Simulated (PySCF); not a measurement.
Gas-phase reaction: H2Te + 6 OH → TeO2 + 4 H2O

Energies from PySCF (xtb for GFN2), thermal terms from the rigid-rotor harmonic-oscillator model, ideal gas at 1 bar. † marks an energy on the PBE0/def2-TZVP geometry and frequencies; other levels use their own. CCSD(T) freezes the core. Open shells (unrestricted): OH (multiplicity 2); the rest are closed-shell singlets. GFN2 has no spin-polarisation term. Spin-orbit splitting is ignored; it lowers the true energy and changes the entropy of OH. B3LYP is the form with VWN-RPA correlation. Te: scalar-relativistic def2 core potential, no spin-orbit coupling. CCSD(T) isn't extrapolated to the basis-set limit. Warning, large T1 diagnostic: TeO2 (CCSD(T)/def2-TZVPP†).

| level | ΔH°(298 K), kJ |
|---|---|
| B3LYP/def2-TZVP† | [?] |
| CCSD(T)/def2-TZVPP† | -1272 |
| GFN2-xTB | -1978 |
| HF/def2-TZVP† | -517 |
| M06-2X/def2-TZVP† | [?] |
| PBE/def2-SVP | -1313 |
| PBE0/def2-QZVP† | [?] |
| PBE0/def2-SVP† | -1128 |
| PBE0/def2-TZVP | -1230 |
| LDA/def2-TZVP† | -1666 |
| ωB97X-V/def2-TZVP† | [?] |

Problem. Fill in the missing entries.

Solution. 
- B3LYP/def2-TZVP†, ΔH°(298 K), kJ: -1231
- M06-2X/def2-TZVP†, ΔH°(298 K), kJ: -1259
- PBE0/def2-QZVP†, ΔH°(298 K), kJ: -1257
- ωB97X-V/def2-TZVP†, ΔH°(298 K), kJ: -1238
